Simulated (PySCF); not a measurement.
AlH₂, SMILES [AlH2], multiplicity 2. Geometry: PBE-D3(BJ)/def2-TZVPD. The multiplicity is an assumed one; other spin states were not compared. The isomer is the one that the SMILES or the coordinates give; other isomers of the formula were not compared.

Computed equilibrium geometry at PBE-D3(BJ)/def2-TZVPD (PySCF confirms it by a frequency run) as bond lengths and angles, and its point group:
point group C2v.
Atoms: Al1 H2 H3. Bonds (Å): Al1–H2 1.615, Al1–H3 1.615. Bond angles (°): H2–Al1–H3 118.0.
Charge 0, spin multiplicity 2.
